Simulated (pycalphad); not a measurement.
Source of the numbers: pycalphad with the COST 507 light-alloy database (1999); pressure 1 atm. No gas phase is included, though pure Ti would boil below 3850 K. These are 1990s assessments: newer ones move some temperatures and phases. Kinetics are ignored, which matters at the lower temperatures.

## W-0.5205Ti (wt.%): equilibrium cooling sequence

```tsv
T (K)	phases above	phases below
3664.4	liquid	bcc + liquid
3583.2	bcc + liquid	bcc
```

Changes were sought between steps of 100 K, so a narrower field can be missed.
